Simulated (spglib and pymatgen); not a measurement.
```cif
data_Gd4Mg4Ni16
_chemical_formula_sum 'Gd4 Mg4 Ni16'
_space_group_name_H-M_alt 'F-43m'
_space_group_IT_number 216
_space_group_name_Hall 'F -4 2 3'
_cell_length_a 6.96294
_cell_length_b 6.96294
_cell_length_c 6.96294
_cell_angle_alpha 90.000
_cell_angle_beta 90.000
_cell_angle_gamma 90.000
loop_
_atom_site_label
_atom_site_type_symbol
_atom_site_symmetry_multiplicity
_atom_site_Wyckoff_symbol
_atom_site_fract_x
_atom_site_fract_y
_atom_site_fract_z
_atom_site_occupancy
Gd1 Gd 4 a 0.00000 0.00000 0.00000 1
Mg1 Mg 4 d 0.75000 0.75000 0.75000 1
Ni1 Ni 16 e 0.37639 0.37639 0.37639 1
```

Problem. Compute the powder pattern for Cu Kα radiation (λ = 1.54184 Å).

Solution. Simulated powder pattern, Cu Kα, λ = 1.54184 Å (kinematic, ideal powder, no thermal factors, no anomalous dispersion; the 30 strongest lines at most, above 1 %, up to 2θ = 90°):

| 2θ (°) | I/Imax (%) | hkl |
|---|---|---|
| 22.11 | 19 | (111) |
| 25.59 | 24 | (200) |
| 36.50 | 35 | (220) |
| 43.09 | 100 | (311) |
| 45.11 | 33 | (222) |
| 52.57 | 1.0 | (400) |
| 57.71 | 5.4 | (331) |
| 59.36 | 8.2 | (420) |
| 65.69 | 12 | (422) |
| 70.24 | 30 | (511)+(333) |
| 77.56 | 21 | (440) |
| 81.84 | 3.4 | (531) |
| 83.26 | 4.5 | (442)+(600) |
| 88.89 | 5.6 | (620) |

The structure is the DFT-relaxed one (GGA, GGA+U or r2SCAN) of Materials Project entry mp-977381. Analysis: spglib and pymatgen, 0.01 Å.
